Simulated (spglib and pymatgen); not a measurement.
```
CaTi2O4
1.0
    1.53883    -4.91219     0.00000
    1.53883     4.91219     0.00000
    0.00000     0.00000    10.14775
Ca Ti O
2 4 8
Direct
  0.62016   0.37984   0.75000
  0.37984   0.62016   0.25000
  0.12412   0.87588   0.06465
  0.87588   0.12412   0.93535
  0.87588   0.12412   0.56465
  0.12412   0.87588   0.43535
  0.76702   0.23298   0.39348
  0.23298   0.76702   0.60652
  0.23298   0.76702   0.89348
  0.76702   0.23298   0.10652
  0.06171   0.93829   0.25000
  0.93829   0.06171   0.75000
  0.50000   0.50000   0.00000
  0.50000   0.50000   0.50000
```

**Question.** Give the reciprocal lattice vectors (with 2π) and the volume of the Brillouin zone.

**Answer.** rows in 1/Å:
```
 2.0415  -0.6396   0.0000
 2.0415   0.6396   0.0000
 0.0000   0.0000   0.6192
```

Zone volume 1.617 Å⁻³.

**Question.** Reduce the Γ-centred 16×16×6 Monkhorst–Pack mesh by symmetry and time reversal: how many points are left?

**Answer.** 292 of 1536.

Coordinates from mp-3463 of the Materials Project (computed, not measured). (spglib and pymatgen; tolerance 0.01 Å.)
